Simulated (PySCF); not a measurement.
Gas-phase reaction: Ge2H6 + 2 Cl2 ⇌ 2 GeH2Cl2 + H2

Energies from PySCF, thermal terms from the rigid-rotor harmonic-oscillator model, ideal gas at 1 bar. † marks an energy on the PBE0/def2-TZVP geometry and frequencies. All species are closed-shell singlets. B3LYP is the form with VWN-RPA correlation. Ge: all electrons, no relativistic terms.

PBE0/def2-QZVP† gives ΔH°(298 K) = -560 kJ.

Q: What do M06-2X/def2-TZVP†, B3LYP/def2-TZVP†, HF/def2-TZVP† give?

A: M06-2X/def2-TZVP†: -625 kJ; B3LYP/def2-TZVP†: -557 kJ; HF/def2-TZVP†: -630 kJ. For scale, ΔH°(298 K) is -560 kJ at this level, -579 kJ at ωB97M-V/def2-TZVP†, and runs from -637 to -534 kJ over the 19 levels computed.
